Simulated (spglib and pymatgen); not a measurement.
Space group P321 (No. 150); a = 8.6603 Å, b = 8.6603 Å, c = 5.3148 Å, α = 90.00°, β = 90.00°, γ = 120.00°

| atom | site | symmetry | x | y | z |
|---|---|---|---|---|---|
| Ba | 3e | .2. | 0.0000 | 0.4334 | 0.0000 |
| Ta | 1a | 32. | 0.0000 | 0.0000 | 0.0000 |
| Fe | 3f | .2. | 0.2509 | 0.2509 | 0.5000 |
| Si | 2d | 3.. | 0.6667 | 0.3333 | 0.4780 |
| O | 2d | 3.. | 0.3333 | 0.6667 | 0.2176 |
| O | 6g | 1 | 0.4748 | 0.2973 | 0.3544 |
| O | 6g | 1 | 0.1000 | 0.2151 | 0.2234 |

In the conventional cell, repeated periodically, the Si atom at (0.6667, 0.3333, 0.4780) of the first cell is replaced by Sc; no atom relaxes.

### Question
What space group results, and how do the sites split?

### Answer
Trigonal, point group 3 (order 3, from 6), Pearson symbol hP23. Geometry alone; nothing is said of energy. Sites in one of the equivalent settings:

Space group P3 (No. 143); a = b = 8.660 Å, c = 5.315 Å, α = β = 90.00°, γ = 120.00°

| atom | site | symmetry | x | y | z |
|---|---|---|---|---|---|
| Ba | 3d | 1 | 0.0000 | 0.4334 | 0.0000 |
| Ta | 1a | 3.. | 0.0000 | 0.0000 | 0.0000 |
| Fe | 3d | 1 | 0.2509 | 0.2509 | 0.5000 |
| Sc | 1c | 3.. | 0.6667 | 0.3333 | 0.4780 |
| Si | 1b | 3.. | 0.3333 | 0.6667 | 0.5220 |
| O | 1c | 3.. | 0.6667 | 0.3333 | 0.7824 |
| O | 1b | 3.. | 0.3333 | 0.6667 | 0.2176 |
| O | 3d | 1 | 0.2973 | 0.4748 | 0.6456 |
| O | 3d | 1 | 0.4748 | 0.2973 | 0.3544 |
| O | 3d | 1 | 0.1000 | 0.2151 | 0.2234 |
| O | 3d | 1 | 0.2151 | 0.1000 | 0.7766 |

Structure: Materials Project mp-1190340, relaxed with DFT. (spglib and pymatgen; tolerance 0.01 Å.)
